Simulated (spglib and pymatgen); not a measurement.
Space group Cmcm (No. 63); a = 8.7221 Å, b = 7.0026 Å, c = 8.6350 Å, α = 90.00°, β = 90.00°, γ = 90.00°

| atom | site | symmetry | x | y | z |
|---|---|---|---|---|---|
| Zr | 4c | m2m | 0.0000 | 0.4363 | 0.2500 |
| Zr | 8e | 2.. | 0.2074 | 0.0000 | 0.0000 |
| Rh | 8f | m.. | 0.0000 | 0.7117 | 0.0259 |
| Rh | 8g | ..m | 0.2649 | 0.2408 | 0.2500 |
| Rh | 4c | m2m | 0.0000 | 0.0123 | 0.2500 |

Expand the sites to the full conventional cell.

32 atoms, in fractional coordinates:

| atom | x | y | z |
|---|---|---|---|
| Zr | 0.0000 | 0.4363 | 0.2500 |
| Zr | 0.0000 | 0.5637 | 0.7500 |
| Zr | 0.5000 | 0.0637 | 0.7500 |
| Zr | 0.5000 | 0.9363 | 0.2500 |
| Zr | 0.2074 | 0.0000 | 0.0000 |
| Zr | 0.2074 | 0.0000 | 0.5000 |
| Zr | 0.2926 | 0.5000 | 0.0000 |
| Zr | 0.2926 | 0.5000 | 0.5000 |
| Zr | 0.7074 | 0.5000 | 0.0000 |
| Zr | 0.7074 | 0.5000 | 0.5000 |
| Zr | 0.7926 | 0.0000 | 0.0000 |
| Zr | 0.7926 | 0.0000 | 0.5000 |
| Rh | 0.0000 | 0.2883 | 0.5259 |
| Rh | 0.0000 | 0.2883 | 0.9741 |
| Rh | 0.0000 | 0.7117 | 0.0259 |
| Rh | 0.0000 | 0.7117 | 0.4741 |
| Rh | 0.5000 | 0.2117 | 0.0259 |
| Rh | 0.5000 | 0.2117 | 0.4741 |
| Rh | 0.5000 | 0.7883 | 0.5259 |
| Rh | 0.5000 | 0.7883 | 0.9741 |
| Rh | 0.2351 | 0.2592 | 0.7500 |
| Rh | 0.2351 | 0.7408 | 0.2500 |
| Rh | 0.2649 | 0.2408 | 0.2500 |
| Rh | 0.2649 | 0.7592 | 0.7500 |
| Rh | 0.7351 | 0.2408 | 0.2500 |
| Rh | 0.7351 | 0.7592 | 0.7500 |
| Rh | 0.7649 | 0.2592 | 0.7500 |
| Rh | 0.7649 | 0.7408 | 0.2500 |
| Rh | 0.0000 | 0.0123 | 0.2500 |
| Rh | 0.0000 | 0.9877 | 0.7500 |
| Rh | 0.5000 | 0.4877 | 0.7500 |
| Rh | 0.5000 | 0.5123 | 0.2500 |

Structure: Materials Project mp-2626, relaxed with DFT. (spglib and pymatgen; tolerance 0.01 Å.)
